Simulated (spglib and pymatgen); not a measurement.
Film: Dy2AlCo2, Immm (No. 71), a = 4.0099 Å, b = 5.4126 Å, c = 8.3035 Å, α = β = γ = 90.00°.

Substrate: Pt, Fm-3m (No. 225), a = b = c = 3.9432 Å, α = β = γ = 90.00°; face (001).

Question: How well do low-index faces of Dy2AlCo2 match Pt (001)? Give a small common cell within about 3 % in length and 1 % in angle.

Answer: One answer among several that fit: lattice matching after Zur and McGill, cells up to 250 Å², about 3 % in length and 1 % in angle, strain as put on the film; geometry alone, chemistry at the interface ignored.

```csv
film face,film meshes,substrate meshes,area (Å²),side 1 (Å),side 2 (Å),angle (°),strain 1 (%),strain 2 (%)
(100),1,6,46.6,5.58,8.36,90.0,+3.0,+0.7
(010),5,21,163.3,8.36,19.52,90.0,+0.7,-2.7
(001),3,8,62.2,3.94,15.77,90.0,-1.7,-2.9
(110),none,–,–,–,–,–,–,–
```

Pt: Coordinates from mp-126 of the Materials Project (computed, not measured).

Coordinates from mp-13431 of the Materials Project (computed, not measured). Worked out with spglib and pymatgen to 0.01 Å.
